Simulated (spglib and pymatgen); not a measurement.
```cif
data_F4S4Y4
_chemical_formula_sum 'Y4 S4 F4'
_space_group_name_H-M_alt 'P63/mmc'
_space_group_IT_number 194
_space_group_name_Hall '-P 6c 2c'
_cell_length_a 4.03179
_cell_length_b 4.03179
_cell_length_c 16.71982
_cell_angle_alpha 90.000
_cell_angle_beta 90.000
_cell_angle_gamma 120.000
loop_
_atom_site_label
_atom_site_type_symbol
_atom_site_symmetry_multiplicity
_atom_site_Wyckoff_symbol
_atom_site_fract_x
_atom_site_fract_y
_atom_site_fract_z
_atom_site_occupancy
Y1 Y 2 c 0.33333 0.66667 0.25000 1
Y2 Y 2 a 0.00000 0.00000 0.00000 1
S1 S 4 f 0.33333 0.66667 0.08613 1
F1 F 2 d 0.66667 0.33333 0.25000 1
F2 F 2 b 0.00000 0.00000 0.25000 1
```

Task: Do the factor-group analysis of the Γ-point phonons.

Result: Point group 6/mmm, 12 atoms in the primitive cell, 36 modes. Γ = A1g + 4B1g + E1g + 4E2g + 5A2u + 2B2u + 5E1u + 2E2u. Acoustic: A2u + E1u. IR active: 4A2u + 4E1u. Raman active: A1g + E1g + 4E2g. Silent: 4B1g + 2B2u + 2E2u. (Labels as in phonopy's character tables, standard setting.)

Task: Which tensor components does the point group allow?

Result: 
- Point group = 6/mmm
- Centre of inversion = yes
- Chiral (Sohncke) group = no
- Spontaneous polarisation = forbidden
- Dielectric tensor = 2 independent; non-zero ε11, ε22, ε33
- Piezoelectric tensor = all zero
- Elastic tensor = 5 independent; non-zero C11, C12, C13, C22, C23, C33, C44, C55, C66

(Cartesian frame: a along x, b in the xy plane; Voigt indices.)

Structure: Materials Project mp-3632, relaxed with DFT. Analysis: spglib and pymatgen, 0.01 Å.
